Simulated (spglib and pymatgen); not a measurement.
This cell was written in a non-standard basis with a shifted origin.

```cif
data_MoO6Sr2Zn
_chemical_formula_sum 'Mo1 O6 Sr2 Zn1'
_space_group_name_H-M_alt 'P 1'
_space_group_IT_number 1
_cell_length_a 5.66417
_cell_length_b 12.79751
_cell_length_c 8.10308
_cell_angle_alpha 18.238
_cell_angle_beta 90.000
_cell_angle_gamma 102.785
loop_
_space_group_symop_operation_xyz
  'x, y, z'
loop_
_atom_site_label
_atom_site_type_symbol
_atom_site_fract_x
_atom_site_fract_y
_atom_site_fract_z
_atom_site_occupancy
Mo1 Mo 0.68008 0.26265 0.48199 1
O1 O 0.68008 0.26265 0.72180 1
O2 O 0.60260 0.66427 0.87956 1
O3 O 0.75756 0.86103 0.08442 1
O4 O 0.20098 0.70607 0.31686 1
O5 O 0.68008 0.26265 0.24218 1
O6 O 0.15918 0.81923 0.64712 1
Sr1 Sr 0.18008 0.26265 0.73199 1
Sr2 Sr 0.18008 0.26265 0.23199 1
Zn1 Zn 0.68008 0.26265 0.98199 1
```

**Question.** What is the symmetry of this crystal? Give space group, standard cell and sites.

**Answer.** Tetragonal, point group 4/m, Pearson symbol tI20; the primitive cell holds 10 atoms. Sites, in one of the equivalent choices of origin:

Space group I4/m (No. 87); a = b = 5.6642 Å, c = 8.1031 Å, α = β = γ = 90.00°

```
atom  site  symmetry       x       y       z
----  ----  --------  ------  ------  ------
Sr      4d      -4..  0.0000  0.5000  0.2500
Zn      2b     4/m..  0.0000  0.0000  0.5000
Mo      2a     4/m..  0.0000  0.0000  0.0000
O       8h       m..  0.2008  0.2783  0.0000
O       4e       4..  0.0000  0.0000  0.2398
```

Structure: Materials Project mp-1079971, relaxed with DFT. (spglib and pymatgen; tolerance 0.01 Å.)
